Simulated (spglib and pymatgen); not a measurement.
# Ce$_{2}$Mn$_{17}$C$_{2}$ in C2/m

Space group C2/m (No. 12); a = 9.508 Å, b = 8.631 Å, c = 6.426 Å, α = 90.00°, β = 98.60°, γ = 90.00°

| atom | site | symmetry | x | y | z |
|---|---|---|---|---|---|
| Ce | 4i | m | 0.1442 | 0.5000 | 0.3409 |
| Mn | 4i | m | 0.0965 | 0.0000 | 0.9027 |
| Mn | 4g | 2 | 0.0000 | 0.2708 | 0.0000 |
| Mn | 8j | 1 | 0.1413 | 0.1371 | 0.2790 |
| Mn | 8j | 1 | 0.1000 | 0.2391 | 0.6598 |
| Mn | 4i | m | 0.3497 | 0.0000 | 0.1346 |
| Mn | 2c | 2/m | 0.5000 | 0.5000 | 0.5000 |
| Mn | 4e | -1 | 0.2500 | 0.2500 | 0.0000 |
| C | 4f | -1 | 0.2500 | 0.2500 | 0.5000 |

Problem. What layers does a cut along (001) meet, and what is the surface unit cell?

Solution. Surface mesh 6.421 Å × 6.421 Å, angle 95.5°, area 41.03 Å². The stacking repeats (up to a lateral shift) every 6.354 Å. Layers (atoms within 0.1 Å grouped), per mesh:

```tsv
layer	height (Å)	atoms	gap to next (Å)
1	0.00	C2 Mn	1.01
2	1.01	Ce Mn2	0.39
3	1.40	Mn2	0.92
4	2.32	Mn	0.24
5	2.56	Mn	0.62
6	3.18	Mn4	0.62
7	3.79	Mn	0.24
8	4.03	Mn	0.92
9	4.95	Mn2	0.39
10	5.34	Mn2 Ce	1.01
```

Structure: Materials Project mp-1227057, relaxed with DFT. By spglib and pymatgen, symprec 0.01 Å.
